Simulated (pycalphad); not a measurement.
An equivalent pycalphad script:

```python
from pycalphad import Database, equilibrium, calculate, variables as v
import numpy as np
db = Database('COST507.tdb')
comps = ['AL', 'MG', 'CU', 'VA']
phases = ['ALCU_DELTA', 'ALCU_EPSILON', 'ALCU_ETA', 'ALCU_PRIME', 'ALCU_THETA', 'ALCU_ZETA', 'ALMG_BETA', 'ALMG_EPS', 'ALMG_GAMMA', 'BCC_A2', 'CUMG2', 'FCC_A1', 'GAMMA_D83', 'GAMMA_H', 'HCP_A3', 'LAVES_C15', 'LAVES_C36', 'LIQUID', 'QPHASE', 'SPHASE', 'TAU', 'VPHASE']
eq = equilibrium(db, comps, phases, {v.X('MG'): 0.234, v.X('CU'): 0.0123, v.T: np.arange(1100, 349, -40), v.P: 101325, v.N: 1}, output=['HM', 'SM'])
```

Computed with pycalphad from the COST 507 light-alloy database (1999), at 1 atm. The database dates from 1999; later assessments differ in places, in temperatures and in the compounds included. Phase fractions are per mole of atoms. Kinetics are ignored, which matters at the lower temperatures.

Results at three of the temperatures:

```
T = 940.00 K, P = 101325 Pa, N = 1 mol of atoms
G = -45226 J/mol, H = 26214 J/mol, S = 76.00 J/(mol K)  (SER reference)
chemical potentials (J/mol): Al -40642, Mg -56558, Cu -110549
phase             fraction      x(Al)      x(Mg)      x(Cu)
LIQUID              1.0000     0.7537     0.2340     0.0123
```

```
T = 700.00 K, P = 101325 Pa, N = 1 mol of atoms
G = -28608 J/mol, H = 10207 J/mol, S = 55.45 J/(mol K)  (SER reference)
chemical potentials (J/mol): Al -25635, Mg -34878, Cu -91503
phase             fraction      x(Al)      x(Mg)      x(Cu)
FCC_A1              0.6655     0.8495     0.1499   0.000606
TAU                 0.2894     0.5555     0.4034     0.0411
ALMG_BETA           0.0451     0.6114     0.3886       none
```

```
T = 660.00 K, P = 101325 Pa, N = 1 mol of atoms
G = -26433 J/mol, H = 8762 J/mol, S = 53.33 J/(mol K)  (SER reference)
chemical potentials (J/mol): Al -23456, Mg -32658, Cu -90400
phase             fraction      x(Al)      x(Mg)      x(Cu)
FCC_A1              0.5960     0.8766     0.1231   0.000268
TAU                 0.2899     0.5570     0.4011     0.0419
ALMG_BETA           0.1141     0.6114     0.3886       none
```

Changes of the phase set, refined by bisection:

| T (°C) | phases above | phases below |
|---|---|---|
| 531.6 | LIQUID | FCC_A1 + LIQUID |
| 464.1 | FCC_A1 + LIQUID | FCC_A1 + LIQUID + TAU |
| 447.7 | FCC_A1 + LIQUID + TAU | FCC_A1 + TAU |
| 447.2 | FCC_A1 + TAU | ALMG_BETA + FCC_A1 + TAU |

Database names, with the compositions (at.%) that they take in these runs: TAU: Al 56 Mg 40 Cu 4; ALMG_BETA: Al 61 Mg 39. FCC_A1 is fcc. An entry "none" or "no" means that the model of the phase leaves that element out.
